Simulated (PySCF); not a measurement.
Gas-phase reaction: C₄H₆ (butadiene) + H₂O → CH₃OCH₃ + C₂H₂ (acetylene)

Method: PySCF energies (xtb for GFN2) plus ideal-gas RRHO corrections (1 bar). The comparison is the NASA 1993 polynomial table, which mixes measured and estimated data. † marks an energy on the PBE0/def2-TZVP geometry and frequencies; other levels use their own. 6-31G* has spherical d functions here. All species are closed-shell singlets.

Levels: a) r2SCAN/def2-TZVP†; b) GFN2-xTB; c) PBE/def2-SVP; d) HF/def2-TZVP†; e) HF/6-31G*.

Problem. Order the levels by the distance of their ΔH°(298 K) from the table for this reaction, closest first.

Solution. a (-3 kJ), c (-17 kJ), d (-26 kJ), e (-50 kJ), b (-101 kJ)

The table gives 176 kJ. The order holds for this reaction alone, and for the 1993 entries, some of which have been revised since.
